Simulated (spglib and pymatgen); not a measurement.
Simulated powder pattern, Cu Kα, λ = 1.54184 Å (kinematic, ideal powder, no thermal factors, no anomalous dispersion; the 14 strongest lines at most, above 1 %, up to 2θ = 90°):

```csv
2θ (°),I/Imax (%)
16.19,36
25.67,34
25.71,31
25.74,32
26.95,41
26.99,39
27.02,39
30.50,94
30.54,99
30.56,100
32.72,87
45.27,43
45.33,44
45.40,44
```

Q: Pick the candidate that matches the pattern.
A. La2MgMoO6, R-3, hexagonal axes (No. 148), a = b = 5.7481 Å, c = 13.6741 Å, α = β = 90.00°, γ = 120.00°
B. Cu3Mo2H2O10, P2₁/c (No. 14), a = 5.4698 Å, b = 14.2049 Å, c = 7.3802 Å, α = γ = 90.00°, β = 129.90°
C. La4Cu3MoO12, P2₁/m (No. 11), a = 6.9399 Å, b = 10.9472 Å, c = 7.9915 Å, α = γ = 90.00°, β = 90.08°
D. LaNdCuO4, I4mm (No. 107), a = b = 3.9906 Å, c = 12.5080 Å, α = β = γ = 90.00°

A: C, La4Cu3MoO12, P2₁/m (No. 11), a = 6.9399 Å, b = 10.9472 Å, c = 7.9915 Å, α = γ = 90.00°, β = 90.08°

Other candidates: Cu3Mo2H2O10, DFT-relaxed, Materials Project mp-696778; La2MgMoO6, DFT-relaxed, Materials Project mp-1233115; LaNdCuO4, DFT-relaxed, Materials Project mp-1222802.

Structure: Materials Project mp-554177, relaxed with DFT. By spglib and pymatgen, symprec 0.01 Å.
